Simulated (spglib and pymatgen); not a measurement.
## NaYb(PS₃)₂ in P-1

Space group P-1 (No. 2); a = 7.3224 Å, b = 7.3448 Å, c = 9.8757 Å, α = 87.28°, β = 75.24°, γ = 87.97°

| atom | site | symmetry | x | y | z |
|---|---|---|---|---|---|
| Na | 2i | 1 | 0.5239 | 0.3725 | 0.3296 |
| Yb | 2i | 1 | 0.0491 | 0.8830 | 0.2825 |
| P | 2i | 1 | 0.7347 | 0.0301 | 0.0599 |
| P | 2i | 1 | 0.0539 | 0.6052 | 0.5589 |
| S | 2i | 1 | 0.6685 | 0.0031 | 0.2662 |
| S | 2i | 1 | 0.3294 | 0.7445 | 0.0325 |
| S | 2i | 1 | 0.0873 | 0.4838 | 0.7386 |
| S | 2i | 1 | 0.1501 | 0.1915 | 0.4245 |
| S | 2i | 1 | 0.1441 | 0.1723 | 0.0548 |
| S | 2i | 1 | 0.2990 | 0.6970 | 0.4267 |

Q: Decompose the zone-centre vibrations into irreducible representations and say which are IR or Raman active.

A: Point group -1, 20 atoms in the primitive cell, 60 modes. Γ = 30Ag + 30Au. Acoustic: 3Au. IR active: 27Au. Raman active: 30Ag. Silent: none. (Labels as in phonopy's character tables, standard setting.)

Coordinates from mp-10838 of the Materials Project (computed, not measured). Analysis: spglib and pymatgen, 0.01 Å.
